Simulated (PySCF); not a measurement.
Gas-phase reaction: P₂ + 2 H₂ ⇌ 2 PH₂

Energies from PySCF (xtb for GFN2), thermal terms from the rigid-rotor harmonic-oscillator model, ideal gas at 1 bar. † marks an energy on the PBE0/def2-TZVP geometry and frequencies; other levels use their own. CCSD(T) freezes the core. 6-31G* has spherical d functions here. Open shells (unrestricted): PH₂ (multiplicity 2); the rest are closed-shell singlets. GFN2 has no spin-polarisation term. B3LYP is the form with VWN-RPA correlation. PH₂: computed as isolated molecules; such fragments, hydroxides, amides, oligomers or adducts are transient or little studied in the gas. CCSD(T) isn't extrapolated to the basis-set limit.

```
level              ΔH°(298 K), kJ
-----------------  --------------
B3LYP/6-31G*                    ?
CCSD(T)/def2-SVP†              92
GFN2-xTB                        ?
HF/6-31G*                     -45
M06-2X/def2-TZVP†             105
PBE0/def2-SVP†                 53
PBE0/def2-TZVP                  ?
```

Task: Some entries are withheld; supply them.

Result: 
- B3LYP/6-31G*, ΔH°(298 K), kJ: 89
- GFN2-xTB, ΔH°(298 K), kJ: 69
- PBE0/def2-TZVP, ΔH°(298 K), kJ: 67
